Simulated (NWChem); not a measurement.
System meant: CH3AlClI; SMILES [CH3][Al]([Cl])[I]

The following NWChem deck was run.

```
start job
memory heap 200 mb stack 900 mb global 1100 mb
geometry units angstroms noautoz
  Al    -0.469647     1.057888     0.005117
  Cl     1.091583     2.468308    -0.003016
  I      0.178837    -1.324462    -0.004317
  C     -2.318320     1.632864     0.003838
  H     -3.012656     0.801002     0.194089
  H     -2.571450     2.074036    -0.974929
  H     -2.482206     2.414420     0.763208
end
basis spherical
  Al library def2-svp
  Cl library def2-svp
  I library def2-svp
  C library def2-svp
  H library def2-svp
end
dft
  xc pbe0
  iterations 150
  mulliken
end
task dft energy
```

End of the output:

```
             Grid Information
             ----------------
          Grid used for XC integration:  medium
          Radial quadrature: Mura-Knowles
          Angular quadrature: Lebedev.
          Tag              B.-S. Rad. Rad. Pts. Rad. Cut. Ang. Pts.
          ---              ---------- --------- --------- ---------
          Al                  1.25       88           9.0       590
          Cl                  1.00       88          11.0       590
          I                   1.40      123          12.0       590
          C                   0.70       49          11.0       434
          H                   0.35       45          12.0       434
          Grid pruning is: on
          Number of quadrature shells:   483
          Spatial weights used:  Erf1

          Convergence Information
          -----------------------
          Convergence aids based upon iterative change in
          total energy or number of iterations.
          Levelshifting, if invoked, occurs when the
          HOMO/LUMO gap drops below (HL_TOL):  1.00D-02
          DIIS, if invoked, will attempt to extrapolate
          using up to (NFOCK): 10 stored Fock matrices.

                    Damping( 0%)  Levelshifting(0.5)       DIIS
                  --------------- ------------------- ---------------
          dE  on:    start            ASAP                start
          dE off:    2 iters        150 iters           150 iters

      Screening Tolerance Information
      -------------------------------
          Density screening/tol_rho:  1.00D-10
          AO Gaussian exp screening on grid/accAOfunc:  14
          CD Gaussian exp screening on grid/accCDfunc:  20
          XC Gaussian exp screening on grid/accXCfunc:  20
          Schwarz screening/accCoul:  1.00D-08

      Superposition of Atomic Density Guess
      -------------------------------------

      charge =      53.0 I (Iodine)

      symmetry species            s     p     d     f
      number of basis functions =10     7     6
      number of cont. functions = 4     4     2
      number of closed shells   = 5     3     2
      number of open shells     = 0     1     0
      open shell occupation     = 0     5     0
 ------------------------------------------------------------------------
 atomscf:atomd: error in atom scf                   0
 ------------------------------------------------------------------------
 ------------------------------------------------------------------------
  current input line :
    24: task dft energy
 ------------------------------------------------------------------------
 ------------------------------------------------------------------------
 This error has not yet been assigned to a category
 ------------------------------------------------------------------------
 For more information see the NWChem manual at https://nwchemgit.github.io

0:atomscf:atomd: error in atom scf:Received an Error in Communication
```

**Question.** Can this run be used? If not, why, and what is the fix?

**Answer.** The run crashed. Cause: the def2 basis of a heavy element holds valence functions alone and wants its effective core potential (without it all electrons must fit into that basis). This input runs:
```
start job
memory heap 200 mb stack 900 mb global 1100 mb
geometry units angstroms noautoz
  Al    -0.469647     1.057888     0.005117
  Cl     1.091583     2.468308    -0.003016
  I      0.178837    -1.324462    -0.004317
  C     -2.318320     1.632864     0.003838
  H     -3.012656     0.801002     0.194089
  H     -2.571450     2.074036    -0.974929
  H     -2.482206     2.414420     0.763208
end
basis spherical
  Al library def2-svp
  Cl library def2-svp
  I library def2-svp
  C library def2-svp
  H library def2-svp
end
ecp
  I library def2-ecp
end
dft
  xc pbe0
  iterations 150
  mulliken
end
task dft energy
```
It converges to -1039.83386 Ha (PBE0/def2-SVP with def2 effective core potentials on I).
